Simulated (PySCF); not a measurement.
Gas-phase reaction: ZrOCl₂ + 2 Cl + 2 HO₂ ⇌ ZrCl₄.H₂O + 4 O

Computed with PySCF and rigid-rotor harmonic-oscillator thermochemistry at 1 bar. † marks an energy on the PBE0/def2-TZVP geometry and frequencies; other levels use their own. MP2 freezes the core. Open shells (unrestricted): Cl (multiplicity 2, electronic degeneracy 6), HO₂ (multiplicity 2), O (multiplicity 3, electronic degeneracy 9); the rest are closed-shell singlets. Spin-orbit splitting is ignored; it lowers the true energy and changes the entropy of Cl, O. B3LYP is the form with VWN-RPA correlation. Zr: scalar-relativistic def2 core potential, no spin-orbit coupling. Adducts (ZrCl₄.H₂O) have no counterpoise correction, and HF, PBE, BLYP, B3LYP and PBE0 lack dispersion. ZrOCl₂, ZrCl₄.H₂O: computed as isolated molecules; such fragments, hydroxides, amides, oligomers or adducts are transient or little studied in the gas. MP2 isn't extrapolated to the basis-set limit; its ΔH°(298 K) is 101.3 kJ in def2-SVP and 158.5 kJ in def2-TZVPP. The harmonic model lacks anharmonicity and excited electronic states, which grow with temperature; levels with a mode under 35 cm⁻¹ are left out. Soft modes under 120 cm⁻¹ make the harmonic entropy rough for ZrOCl₂, ZrCl₄.H₂O.

| level | ΔE electronic, kJ | ΔH°(298 K), kJ | ΔS°(298 K), J/K | ΔG°(2000 K), kJ |
|---|---|---|---|---|
| B3LYP/def2-TZVP† | 233 | 228 | -45 | 241 |
| BLYP/def2-TZVP† | 350 | 346 | -45 | 359 |
| MP2/def2-SVP† | 106 | 101 | -45 | 115 |
| PBE/def2-SVP | 357 | 355 | -45 | 370 |
| PBE0/def2-SVP† | 181 | 176 | -45 | 189 |
| PBE0/def2-TZVP | 200 | 195 | -45 | 208 |
| r2SCAN/def2-TZVP† | 212 | 207 | -45 | 220 |
| LDA/def2-TZVP† | 518 | 513 | -45 | 526 |
| ωB97M-V/def2-TZVP† | 180 | 175 | -45 | 189 |
ΔH° is lowest at MP2/def2-SVP† and highest at LDA/def2-TZVP†. No reference value is set beside these.
